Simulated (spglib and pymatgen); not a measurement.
Space group Pnma (No. 62); a = 6.024 Å, b = 10.578 Å, c = 6.970 Å, α = β = γ = 90.00°

| atom | site | symmetry | x | y | z |
|---|---|---|---|---|---|
| K | 8d | 1 | 0.2315 | 0.0858 | 0.6120 |
| Pb | 4c | .m. | 0.2678 | 0.2500 | 0.1509 |
| O | 8d | 1 | 0.0053 | 0.1154 | 0.2184 |
| O | 4c | .m. | 0.1260 | 0.7500 | 0.3738 |

**Question.** Decompose the zone-centre vibrations into irreducible representations and say which are IR or Raman active.

**Answer.** Point group mmm, 24 atoms in the primitive cell, 72 modes. Γ = 10Ag + 8B1g + 10B2g + 8B3g + 8Au + 10B1u + 8B2u + 10B3u. Acoustic: B1u + B2u + B3u. IR active: 9B1u + 7B2u + 9B3u. Raman active: 10Ag + 8B1g + 10B2g + 8B3g. Silent: 8Au. (Labels as in phonopy's character tables, standard setting.)

The structure is the DFT-relaxed one (GGA, GGA+U or r2SCAN) of Materials Project entry mp-504935. Analysis: spglib and pymatgen, 0.01 Å.
